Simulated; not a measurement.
**Se on Pt(111): change of the work function**

How does Se on the fcc site change the work function of Pt(111) as the layer fills?

Method: plane-wave DFT, PBE, built-in PAW.

### Step 1. Set-up

The cell holds 4 atoms: 4 Pt. Its edges and angles: a = 2.772 Å, b = 2.772 Å, c = 24.790 Å, α = 90.0°, β = 90.0°, γ = 60.0°. Vacuum lies along c.

### Step 2. The clean slab

The bare slab comes first, as the zero from which every change is counted. The two lowest layers are held at bulk places and the upper ones relax. The dipole correction removes the false field that a one-sided slab makes across the periodic vacuum, so each face gets a flat vacuum level of its own.

input.yaml reads:

```yaml
crystal:
  lattice:
    - [2.7718585823, 0.0, 0.0]
    - [1.3859292911, 2.4004999479, 0.0]
    - [0.0, 0.0, 24.7896391657]
  atoms:
    - { symbol: Pt, position: [0.0, 0.0, 0.3630549013] }
    - { symbol: Pt, position: [0.3333333333, 0.3333333333, 0.4543516338] }
    - { symbol: Pt, position: [0.6666666667, 0.6666666667, 0.5456483662] }
    - { symbol: Pt, position: [0.0, 0.0, 0.6369450987] }
kpoints:
  mp_grid: { grid: [12, 12, 1] }
hamiltonian:
  xc: pbe
scf:
  occupations: { method: fermi_dirac, width: 0.1 }
  convergence: { dr2_threshold: 1.0e-08 }
efield:
  axis: 3
  dipole_correction: true
  ramp_position: 0.97
  ramp_width: 0.06
relax:
  f_tol: 0.02
  max_steps: 60
  constraints: [{ sites: [0, 1] }]
output:
  write_potential: true
  write_density: true
  volumetric_format: npy
```

On the command line:

```
$ dft run input.yaml --threads 4 --pin off --max-ram 6144MiB --backend cpu --events-out ev --progress --plain --runs-dir out
```

Numbers of over 12 decimals in the logs are rounded to 6 here.

Output:

```text
Engine: dft, aarch64-unknown-linux-gnu
Pseudopotentials: kind: paw
Pseudopotential: Pt, paw, valence charge 18, recommended cutoff 420 eV (normal), Pt.paw
Functional definition: PBE
  parameter kappa = 0.804
  parameter beta = 0.066725
  exchange = pbe_x(kappa = kappa, mu = beta*pi^2/3)
  correlation = pbe_c(beta = beta)
Crystal: 4 atoms, lattice volume = 164.946 Å³
Basis set: ecut = 420 eV, 3263 PW (Γ), exchange–correlation on 40×40×360 points (8 copies of the dense FFT grid, shifted against one another)
Bands: 44, of which v1, the nominal top of the filled ones, is band 36 counted from 1 (35 counted from 0)
Symmetry: 6 space group operations
k-points: 19 of 144 (time reversal used)
Non-local potential: Pt, projectors of the file, l = 0: 3, l = 1: 2, l = 2: 2, l = 3: 1
PAW form: soft (Blöchl's): semilocal exchange-correlation on the pseudo side does not see the compensation charge
PAW one-centre angular grid: Pt, 590 points (default); XC on 64 Gauss nodes
Initial density: superposition of atomic densities (neutral atoms: chi_scale 0, normalization atom), corrected by the library's trained network
Initial wavefunctions: pseudopotential atomic-orbital guess
Functional: x = pbe(κ = 0.804, μ = 0.219515), c = pbe(β = 0.066725)
SCF iter   1: F=—  HF=-50090.991717 eV  |F-HF|=—  |Δ(HF+E_count)|=         —  Δρ=5.75e-3  dr2=3.09e-1  ethr=1.77e-3  p=-0.000 e·Å  D=-7.16e-15 V/Å  ΔV_dip=0.00 eV  dr2_dipole=3.81e-7  V_vac-E_F(+/−)=5.23/5.23 eV  ⟨swp⟩=8.8  Hψ=3876  notcnv=0  defer=3
efield: sawtooth ramp at fractional position 0.9700 (set: `efield.ramp_position`, or a place that a band, a saddle search or an elastic batch's reference lends), width 0.0600; the density the first Hamiltonian is built on has a dipole p = -0.000 e·Å; the dipole correction subtracts the counter field D = -7.16e-15 V/Å, which shifts the + side's vacuum level by +0.00 eV against the − side's; the planar-averaged density in the ramp window peaks in size at 7.4e-6 e/Å³
preconditioner: auto → LDOS  [metal: Δε(μ)=0.021 eV  Ē_g=7.789 eV  σ=0.100 eV  W_gap=0.05  n_scr=18 (ndim 8)  ℏωp=18.3 eV  f_vac=0.582  D(μ)=6.47/eV (n_scr^D=38)  β→1.0]
SCF iter   2: F=—  HF=-50090.990107 eV  |F-HF|=—  |Δ(HF+E_count)|=   1.61e-3  Δρ=3.29e-3  dr2=3.42e-2  ethr=4.29e-4  p=-0.000 e·Å  D=-9.35e-6 V/Å  ΔV_dip=0.00 eV  dr2_dipole=9.86e-8  V_vac-E_F(+/−)=5.71/5.71 eV  ⟨swp⟩=2.5  Hψ=1067  notcnv=0  defer=17
SCF iter   3: F=—  HF=-50090.987451 eV  |F-HF|=—  |Δ(HF+E_count)|=   2.66e-3  Δρ=1.41e-3  dr2=2.98e-2  ethr=4.75e-5  p=0.000 e·Å  D=7.74e-6 V/Å  ΔV_dip=-0.00 eV  dr2_dipole=2.74e-8  V_vac-E_F(+/−)=5.60/5.60 eV  ⟨swp⟩=2.6  Hψ=1528  notcnv=0  defer=17
SCF iter   4: F=—  HF=-50090.985231 eV  |F-HF|=—  |Δ(HF+E_count)|=   2.22e-3  Δρ=6.04e-4  dr2=1.66e-3  ethr=4.14e-5  p=-0.000 e·Å  D=-5.42e-7 V/Å  ΔV_dip=0.00 eV  dr2_dipole=8.19e-11  V_vac-E_F(+/−)=5.69/5.69 eV  ⟨swp⟩=2.1  Hψ=1183  notcnv=0  defer=17
SCF iter   5: F=—  HF=-50090.985131 eV  |F-HF|=—  |Δ(HF+E_count)|=   9.99e-5  Δρ=2.71e-4  dr2=8.45e-5  ethr=2.30e-6  p=-0.000 e·Å  D=-3.79e-7 V/Å  ΔV_dip=0.00 eV  dr2_dipole=9.28e-10  V_vac-E_F(+/−)=5.68/5.68 eV  ⟨swp⟩=2.7  Hψ=1289  notcnv=0  defer=17
SCF iter   6: F=—  HF=-50090.985171 eV  |F-HF|=—  |Δ(HF+E_count)|=   3.93e-5  Δρ=4.16e-5  dr2=6.87e-6  ethr=1.17e-7  p=-0.000 e·Å  D=-3.54e-7 V/Å  ΔV_dip=0.00 eV  dr2_dipole=4.43e-10  V_vac-E_F(+/−)=5.66/5.66 eV  ⟨swp⟩=2.3  Hψ=1282  notcnv=0  defer=17
SCF iter   7: F=—  HF=-50090.985173 eV  |F-HF|=—  |Δ(HF+E_count)|=   2.44e-6  Δρ=1.19e-5  dr2=1.39e-7  ethr=9.55e-9  p=-0.000 e·Å  D=-4.82e-8 V/Å  ΔV_dip=0.00 eV  dr2_dipole=7.88e-11  V_vac-E_F(+/−)=5.66/5.66 eV  ⟨swp⟩=2.1  Hψ=1241  notcnv=0  defer=15
SCF iter   8: F=-50090.985173 eV  HF=-50090.985173 eV  |F-HF|=5.50e-8  |Δ(HF+E_count)|=   2.84e-7  Δρ=3.95e-6  dr2=8.82e-9  ethr=1.39e-11  p=-0.000 e·Å  D=-4.02e-9 V/Å  ΔV_dip=0.00 eV  dr2_dipole=1.66e-11  V_vac-E_F(+/−)=5.66/5.66 eV  ⟨swp⟩=8.5  Hψ=6833  notcnv=0
SCF 1 converged in 8 iterations: F = -50090.985173 eV  dr2 = 8.82e-9
  greatest PAW one-centre occupation: 1.000 electrons in one spin orbital (limit 2), on the Pt atom at site 2 (counted from 0), in its partial waves of l = 0
relax step   1: F+E_penalty+E_count = -50090.98517332 eV  Δ(F+E_penalty+E_count) = +0.000e0 eV  max|allowed force component| = 4.882e-1 eV/Å  Δτ_max = 0.0000 Å  (8 SCF iters, accepted)
Initial density: handed on by an earlier stage of this run
Initial wavefunctions: those handed on with the density
iter 1 solved again at ethr=6.41e-4 eV; its pass at ethr=3.10e-3 eV (dr2=4.62e-1 eV) is discarded
SCF iter   1: F=—  HF=-50091.029102 eV  |F-HF|=—  |Δ(HF+E_count)|=         —  Δρ=1.16e-2  dr2=4.80e-1  ethr=6.41e-4  p=0.000 e·Å  D=2.66e-7 V/Å  ΔV_dip=-0.00 eV  dr2_dipole=1.45e-1  V_vac-E_F(+/−)=5.71/5.71 eV  ⟨swp⟩=1.3  Hψ=3370  notcnv=0  defer=8
efield: sawtooth ramp at fractional position 0.9700 (set: `efield.ramp_position`, or a place that a band, a saddle search or an elastic batch's reference lends), width 0.0600; the density the first Hamiltonian is built on has a dipole p = 0.000 e·Å; the dipole correction subtracts the counter field D = 2.66e-7 V/Å, which shifts the + side's vacuum level by -0.00 eV against the − side's; the planar-averaged density in the ramp window peaks in size at 3.0e-6 e/Å³
preconditioner: auto → LDOS  [metal: Δε(μ)=0.019 eV  Ē_g=7.721 eV  σ=0.100 eV  W_gap=0.05  n_scr=18 (ndim 8)  ℏωp=18.3 eV  f_vac=0.575  D(μ)=6.64/eV (n_scr^D=50)  β→1.0]
SCF iter   2: F=—  HF=-50091.023855 eV  |F-HF|=—  |Δ(HF+E_count)|=   5.25e-3  Δρ=5.67e-3  dr2=1.45e-1  ethr=6.41e-4  p=0.004 e·Å  D=4.87e-3 V/Å  ΔV_dip=-0.12 eV  dr2_dipole=2.41e-2  V_vac-E_F(+/−)=5.55/5.67 eV  ⟨swp⟩=2.2  Hψ=1413  notcnv=0  defer=8
SCF iter   3: F=—  HF=-50091.004025 eV  |F-HF|=—  |Δ(HF+E_count)|=   1.98e-2  Δρ=2.86e-3  dr2=4.20e-2  ethr=2.02e-4  p=-0.007 e·Å  D=-7.20e-3 V/Å  ΔV_dip=0.18 eV  dr2_dipole=8.42e-5  V_vac-E_F(+/−)=5.86/5.68 eV  ⟨swp⟩=2.5  Hψ=1442  notcnv=0  defer=8
SCF iter   4: F=—  HF=-50090.997106 eV  |F-HF|=—  |Δ(HF+E_count)|=   6.92e-3  Δρ=9.64e-4  dr2=2.01e-3  ethr=5.84e-5  p=-0.003 e·Å  D=-3.38e-3 V/Å  ΔV_dip=0.08 eV  dr2_dipole=4.64e-5  V_vac-E_F(+/−)=5.76/5.68 eV  ⟨swp⟩=2.2  Hψ=1278  notcnv=0  defer=9
SCF iter   5: F=—  HF=-50090.996569 eV  |F-HF|=—  |Δ(HF+E_count)|=   5.37e-4  Δρ=2.91e-4  dr2=3.62e-4  ethr=2.79e-6  p=-0.003 e·Å  D=-2.80e-3 V/Å  ΔV_dip=0.07 eV  dr2_dipole=2.93e-5  V_vac-E_F(+/−)=5.74/5.68 eV  ⟨swp⟩=2.4  Hψ=1502  notcnv=0  defer=14
[...]
SCF iter   5: F=—  HF=-50091.007549 eV  |F-HF|=—  |Δ(HF+E_count)|=   1.10e-4  Δρ=1.80e-4  dr2=2.14e-4  ethr=1.16e-6  p=-0.001 e·Å  D=-7.97e-4 V/Å  ΔV_dip=0.02 eV  dr2_dipole=3.83e-6  V_vac-E_F(+/−)=5.69/5.67 eV  ⟨swp⟩=3.1  Hψ=1402  notcnv=0  defer=18
SCF iter   6: F=—  HF=-50091.007549 eV  |F-HF|=—  |Δ(HF+E_count)|=   5.92e-7  Δρ=9.20e-5  dr2=5.87e-5  ethr=2.97e-7  p=-0.001 e·Å  D=-1.00e-3 V/Å  ΔV_dip=0.02 eV  dr2_dipole=6.29e-8  V_vac-E_F(+/−)=5.70/5.67 eV  ⟨swp⟩=1.1  Hψ=836  notcnv=0  defer=18
SCF iter   7: F=—  HF=-50091.007553 eV  |F-HF|=—  |Δ(HF+E_count)|=   3.98e-6  Δρ=3.49e-5  dr2=1.06e-5  ethr=8.15e-8  p=-0.001 e·Å  D=-1.10e-3 V/Å  ΔV_dip=0.03 eV  dr2_dipole=8.91e-8  V_vac-E_F(+/−)=5.70/5.67 eV  ⟨swp⟩=1.2  Hψ=849  notcnv=0  defer=18
SCF iter   8: F=—  HF=-50091.007553 eV  |F-HF|=—  |Δ(HF+E_count)|=  6.48e-10  Δρ=1.21e-5  dr2=9.30e-7  ethr=1.47e-8  p=-0.001 e·Å  D=-1.07e-3 V/Å  ΔV_dip=0.03 eV  dr2_dipole=4.14e-9  V_vac-E_F(+/−)=5.70/5.67 eV  ⟨swp⟩=1.3  Hψ=862  notcnv=0  defer=18
SCF iter   9: F=—  HF=-50091.007565 eV  |F-HF|=—  |Δ(HF+E_count)|=   1.21e-5  Δρ=4.45e-6  dr2=4.81e-8  ethr=1.29e-9  p=-0.001 e·Å  D=-1.05e-3 V/Å  ΔV_dip=0.03 eV  dr2_dipole=1.78e-11  V_vac-E_F(+/−)=5.70/5.67 eV  ⟨swp⟩=2.0  Hψ=1206  notcnv=0  defer=17
SCF iter  10: F=-50091.007565 eV  HF=-50091.007565 eV  |F-HF|=8.45e-9  |Δ(HF+E_count)|=   3.09e-8  Δρ=1.25e-6  dr2=6.43e-9  ethr=1.39e-11  p=-0.001 e·Å  D=-1.05e-3 V/Å  ΔV_dip=0.03 eV  dr2_dipole=6.79e-10  V_vac-E_F(+/−)=5.70/5.67 eV  ⟨swp⟩=10.8  Hψ=6134  notcnv=0
SCF 3 converged in 10 iterations: F = -50091.007565 eV  dr2 = 6.43e-9
relax step   3: F+E_penalty+E_count = -50091.00756550 eV  Δ(F+E_penalty+E_count) = -1.103e-2 eV  max|allowed force component| = 7.115e-2 eV/Å  Δτ_max = 0.0918 Å  (10 SCF iters, accepted)
SCF iter   1: F=—  HF=-50091.008207 eV  |F-HF|=—  |Δ(HF+E_count)|=         —  Δρ=8.74e-4  dr2=5.06e-3  ethr=8.17e-5  p=-0.001 e·Å  D=-1.05e-3 V/Å  ΔV_dip=0.03 eV  dr2_dipole=1.69e-3  V_vac-E_F(+/−)=5.70/5.68 eV  ⟨swp⟩=2.1  Hψ=1462  notcnv=0  defer=18
efield: sawtooth ramp at fractional position 0.9700 (set: `efield.ramp_position`, or a place that a band, a saddle search or an elastic batch's reference lends), width 0.0600; the density the first Hamiltonian is built on has a dipole p = -0.001 e·Å; the dipole correction subtracts the counter field D = -1.05e-3 V/Å, which shifts the + side's vacuum level by +0.03 eV against the − side's; the planar-averaged density in the ramp window peaks in size at 2.0e-6 e/Å³
preconditioner: auto → LDOS  [metal: Δε(μ)=0.023 eV  Ē_g=7.759 eV  σ=0.100 eV  W_gap=0.06  n_scr=18 (ndim 8)  ℏωp=18.3 eV  f_vac=0.578  D(μ)=6.69/eV (n_scr^D=50)  β→1.0]
SCF iter   2: F=—  HF=-50091.008118 eV  |F-HF|=—  |Δ(HF+E_count)|=   8.90e-5  Δρ=3.88e-4  dr2=1.13e-3  ethr=7.03e-6  p=-0.001 e·Å  D=-6.34e-4 V/Å  ΔV_dip=0.02 eV  dr2_dipole=3.13e-4  V_vac-E_F(+/−)=5.69/5.67 eV  ⟨swp⟩=2.1  Hψ=1263  notcnv=0  defer=18
SCF iter   3: F=—  HF=-50091.008031 eV  |F-HF|=—  |Δ(HF+E_count)|=   8.73e-5  Δρ=2.54e-4  dr2=3.19e-4  ethr=1.57e-6  p=-0.002 e·Å  D=-1.78e-3 V/Å  ΔV_dip=0.04 eV  dr2_dipole=1.14e-6  V_vac-E_F(+/−)=5.72/5.67 eV  ⟨swp⟩=2.1  Hψ=1334  notcnv=0  defer=18
SCF iter   4: F=—  HF=-50091.007980 eV  |F-HF|=—  |Δ(HF+E_count)|=   5.11e-5  Δρ=5.52e-5  dr2=1.73e-5  ethr=4.43e-7  p=-0.001 e·Å  D=-1.25e-3 V/Å  ΔV_dip=0.03 eV  dr2_dipole=8.32e-7  V_vac-E_F(+/−)=5.70/5.67 eV  ⟨swp⟩=2.6  Hψ=1384  notcnv=0  defer=18
SCF iter   5: F=—  HF=-50091.007963 eV  |F-HF|=—  |Δ(HF+E_count)|=   1.72e-5  Δρ=2.60e-5  dr2=4.55e-6  ethr=2.40e-8  p=-0.001 e·Å  D=-1.28e-3 V/Å  ΔV_dip=0.03 eV  dr2_dipole=1.21e-7  V_vac-E_F(+/−)=5.70/5.67 eV  ⟨swp⟩=2.7  Hψ=1356  notcnv=0  defer=18
SCF iter   6: F=—  HF=-50091.007983 eV  |F-HF|=—  |Δ(HF+E_count)|=   2.01e-5  Δρ=1.36e-5  dr2=1.33e-6  ethr=6.32e-9  p=-0.001 e·Å  D=-1.27e-3 V/Å  ΔV_dip=0.03 eV  dr2_dipole=2.87e-9  V_vac-E_F(+/−)=5.70/5.67 eV  ⟨swp⟩=1.2  Hψ=826  notcnv=0  defer=18
SCF iter   7: F=—  HF=-50091.007983 eV  |F-HF|=—  |Δ(HF+E_count)|=   1.03e-7  Δρ=5.23e-6  dr2=2.29e-7  ethr=1.84e-9  p=-0.001 e·Å  D=-1.26e-3 V/Å  ΔV_dip=0.03 eV  dr2_dipole=3.63e-9  V_vac-E_F(+/−)=5.70/5.67 eV  ⟨swp⟩=1.2  Hψ=830  notcnv=0  defer=18
SCF iter   8: F=—  HF=-50091.007983 eV  |F-HF|=—  |Δ(HF+E_count)|=   2.14e-8  Δρ=1.98e-6  dr2=1.76e-8  ethr=3.18e-10  p=-0.001 e·Å  D=-1.27e-3 V/Å  ΔV_dip=0.03 eV  dr2_dipole=2.54e-10  V_vac-E_F(+/−)=5.70/5.67 eV  ⟨swp⟩=1.3  Hψ=909  notcnv=0  defer=18
SCF iter   9: F=-50091.007983 eV  HF=-50091.007983 eV  |F-HF|=3.31e-9  |Δ(HF+E_count)|=   1.66e-8  Δρ=5.77e-7  dr2=7.83e-10  ethr=1.39e-11  p=-0.001 e·Å  D=-1.27e-3 V/Å  ΔV_dip=0.03 eV  dr2_dipole=2.51e-12  V_vac-E_F(+/−)=5.70/5.67 eV  ⟨swp⟩=9.9  Hψ=5733  notcnv=0
SCF 4 converged in 9 iterations: F = -50091.007983 eV  dr2 = 7.83e-10
relax step   4: F+E_penalty+E_count = -50091.00798290 eV  Δ(F+E_penalty+E_count) = -4.174e-4 eV  max|allowed force component| = 3.489e-4 eV/Å  Δτ_max = 0.0131 Å  (9 SCF iters, accepted)
NSCF: frozen V_eff on 19 k-points
the band table was solved once a step of the walk had ended and its energy, with any forces and stress, was formed, with the checks that follow a solve (4587 applications of the Hamiltonian). They found nothing against the state; the energy, forces and stress were not computed again (output.eigenvalues in the input reference)
SCF converged after 9 iterations
Free energy (F): -50091.007983 eV
Harris-Foulkes:  -50091.007983 eV  (|F-HF|=3.31e-9)
Internal energy: -50090.790083 eV  (E = F + TS)
E sigma→0 (E₀):  -50090.899033 eV
Entropy (-TS):   -0.217900 eV (-54.475 meV/atom)
Fermi energy:    4.900471 eV
Dipole field:    D = -0.001268 V/Å  (p = -0.001156 e·Å, saw-weighted, corrected)
Work function:   Φ+ = 5.7030 eV   Φ− = 5.6716 eV
Levels:          The Fermi level and band energies are counted from a zero that moves with the ramp; work functions are not
--- Per-component energies (eV) ---
  E_band       = -1818.910559
  E_kinetic    = 2546.761399
  E_local      = -123966.042102  (includes V_loc(G=0)·N_el)
  E_nonlocal   = 800.189997
  E_hartree    = 60581.100929
  E_xc         = -1044.614578
  E_vxc        = -1207.827317  (∫ρ·V_xc dr)
  E_paw        = -37816.082999  (= ΣΔE_a)
  E_vpaw       = -1154.195294  (= ΣTr[D̂ρ^β])
  E_aug_tail   = 0.000812  (compensation charges beyond the density's cutoff)
  E_efield     = 0.000001  (sawtooth field / dipole correction)
  E_vefield    = 0.003640  (∫n·V_field dr)
  E_ewald      = 48807.896459
  E_smearing   = -0.217900  (= −TS)
  E_closure    = -0.000000  (closes the sum)
  Σ components = -50091.007983   (vs F -50091.007983, Δ=0.00e0)
--- Forces (eV/Å), atoms counted from 1 ---
  atom   1  Pt    -0.00000000    -0.00000000    -0.48014122
  atom   2  Pt     0.00000000    -0.00000000     0.47992545
  atom   3  Pt    -0.00000000    -0.00000000     0.00034885
  atom   4  Pt    -0.00000000     0.00000000    -0.00014217
  max |Σ_I F_I| component: 9.09e-6 eV/Å
--- Band table (eV; the first three rows and the last of 19) ---
  k-point 0: bands = [... 32 lower, 3.3721, 3.7295, 3.7295, 4.4538, 4.4538, 4.4677, 4.8736, 4.8736, ... 4 higher]
  k-point 1: bands = [... 32 lower, 3.2564, 3.5694, 3.7370, 3.8498, 4.2372, 4.4477, 4.8839, 5.4119, ... 4 higher]
  k-point 2: bands = [... 32 lower, 3.0456, 3.1540, 3.4980, 3.7132, 4.4250, 4.6025, 4.9064, 6.3631, ... 4 higher]
  k-point 18: bands = [... 32 lower, 4.2535, 4.5924, 4.6084, 4.6216, 9.8513, 9.8824, 9.8903, 10.6257, ... 4 higher]
--- Relaxed structure (4 steps of the walk, 4 accepted, 0 SCFs on fresh bases) ---
  F+E_penalty+E_count = -50091.00798290 eV   max|allowed force component| = 3.489e-4 eV/Å
  atoms:
    - { symbol: Pt, position: [0.0, 0.0, 0.363055] }
    - { symbol: Pt, position: [0.333333, 0.333333, 0.454352] }
    - { symbol: Pt, position: [0.666667, 0.666667, 0.547405] }
    - { symbol: Pt, position: [1.7860744536953496e-18, -8.930372268476717e-19, 0.641619] }
```

The job ended after 14 s (4 threads of Arm Neoverse V2, shared host; peak memory 0.49 GiB; 52 s of CPU time).

The steps of the relaxation:

| step | energy less that of the first step (eV) | largest force component (eV/Å) |
| --- | --- | --- |
| 1 | 0.0000 | 0.4882 |
| 2 | -0.0114 | 0.3306 |
| 3 | -0.0224 | 0.0711 |
| 4 | -0.0228 | 0.0003 |

The run keeps the 6 symmetry operations that it works with, so distortions that break them were not tested.

The atoms that moved most (Å):

| atom | dx | dy | dz | length |
| --- | --- | --- | --- | --- |
| Pt4 | 0.000 | 0.000 | 0.116 | 0.116 |
| Pt3 | 0.000 | 0.000 | 0.044 | 0.044 |

Final coordinates:

```cif
data_structure
_symmetry_space_group_name_H-M 'P 1'
_symmetry_Int_Tables_number 1
_cell_length_a 2.7719
_cell_length_b 2.7719
_cell_length_c 24.7896
_cell_angle_alpha 90.000
_cell_angle_beta 90.000
_cell_angle_gamma 60.000
_cell_volume 164.95
loop_
_atom_site_label
_atom_site_type_symbol
_atom_site_fract_x
_atom_site_fract_y
_atom_site_fract_z
_atom_site_occupancy
Pt1 Pt 0.00000 0.00000 0.36305 1
Pt2 Pt 0.33333 0.33333 0.45435 1
Pt3 Pt 0.66667 0.66667 0.54741 1
Pt4 Pt 0.00000 0.00000 0.64162 1
```

This step gave:

| Property | Result |
| --- | --- |
| energy at zero smearing | -50090.8990 eV |
| work function, upper face | 5.703 eV |
| work function, lower face | 5.672 eV |
| dipole along the normal | -0.001156 e·Å |
| step between the vacuum levels | 0.03143 eV |

Running mean over 2.263 Å of the planar mean; the ramp of the sawtooth is left out. The electron's electrostatic potential energy less the Fermi level by z:

| z (Å) | electron's electrostatic potential energy less the Fermi level (eV) |
| --- | --- |
| 4 | 5.67 |
| 5 | 5.67 |
| 6 | 5.61 |
| 7 | 4.60 |
| 8 | -4.97 |
| 9 | -11.6 |
| 10 | -12.1 |
| 11 | -12.2 |
| 12 | -11.8 |
| 13 | -11.9 |
| 14 | -11.8 |
| 15 | -11.2 |
| 16 | -11.3 |
| 17 | -3.69 |
| 18 | 4.90 |
| 19 | 5.66 |
| 20 | 5.70 |
| 21 | 5.70 |

The relaxation took 4 steps and lowered the energy by 0.023 eV; the largest force on the free atoms ends at 3.5e-4 eV/Å.

The work function of the upper face is 5.70 eV.

(Continued in part 2 of 3.)

[Logs are printed without paths, hosts, clocks, repeated set-up lines and the standing remarks that a program may print on its own settings, such as how far it seeks lower states.]

[Hosts, paths, dates, database ids (printed as entryN), source tags and the programs' standing remarks are cut or masked in the printed files.]

[Maps of the electrostatic potential energy from the program leave out the sawtooth potential of an applied field or a dipole correction, so their vacuum need not be flat; planar profiles and work functions include it.]
